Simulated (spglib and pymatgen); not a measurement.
Space group P4/mmm (No. 123); a = 4.1498 Å, b = 4.1498 Å, c = 9.2928 Å, α = 90.00°, β = 90.00°, γ = 90.00°

```
atom  site  symmetry       x       y       z
----  ----  --------  ------  ------  ------
Ba      2g       4mm  0.0000  0.0000  0.2179
Ba      1d     4/mmm  0.5000  0.5000  0.5000
Zn      1c     4/mmm  0.5000  0.5000  0.0000
N       2h       4mm  0.5000  0.5000  0.1995
O       1b     4/mmm  0.0000  0.0000  0.5000
```

Generate every atomic position in the conventional cell.

7 atoms, in fractional coordinates:

```
atom       x       y       z
----  ------  ------  ------
Ba    0.0000  0.0000  0.2179
Ba    0.0000  0.0000  0.7821
Ba    0.5000  0.5000  0.5000
Zn    0.5000  0.5000  0.0000
N     0.5000  0.5000  0.1995
N     0.5000  0.5000  0.8005
O     0.0000  0.0000  0.5000
```

Structure: Materials Project mp-545788, relaxed with DFT. (spglib and pymatgen; tolerance 0.01 Å.)
